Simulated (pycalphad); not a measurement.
**Phase fractions of Al-14.06Cu-23.41Zn (wt.%)**

Source of the numbers: pycalphad with the COST 507 light-alloy database (1999); pressure 1 atm. The database dates from 1999; later assessments differ in places, in temperatures and in the compounds included. The system is extrapolated from its subsystems; higher-order compounds may be missing. Amounts are mole fractions of atoms. Kinetics are ignored, which matters at the lower temperatures.

| T (K) | liquid | fcc | bcc | ALCU_THETA | hcp (Zn) |
|---|---|---|---|---|---|
| 860 | 1.000 | - | - | - | - |
| 820 | 0.634 | 0.366 | - | - | - |
| 780 | - | 0.714 | 0.286 | - | - |
| 740 | - | 0.714 | 0.286 | - | - |
| 700 | - | 0.713 | 0.287 | - | - |
| 660 | - | 0.707 | 0.256 | 0.037 | - |
| 620 | - | [?] | [?] | [?] | - |
| 580 | - | 0.698 | 0.209 | 0.092 | - |
| 540 | - | 0.695 | 0.194 | 0.111 | - |
| 500 | - | 0.692 | 0.184 | 0.125 | - |
| 460 | - | [?] | [?] | [?] | - |
| 420 | - | 0.669 | - | 0.229 | 0.102 |
| 380 | - | 0.660 | - | 0.229 | 0.111 |

Problem. Complete the blanks.

Solution. 
- 620, fcc: 0.702
- 620, bcc: 0.230
- 620, ALCU_THETA: 0.069
- 460, fcc: 0.688
- 460, bcc: 0.176
- 460, ALCU_THETA: 0.136

Database names, with the compositions (at.%) that they take in these runs: ALCU_THETA: Al 67 Cu 33.
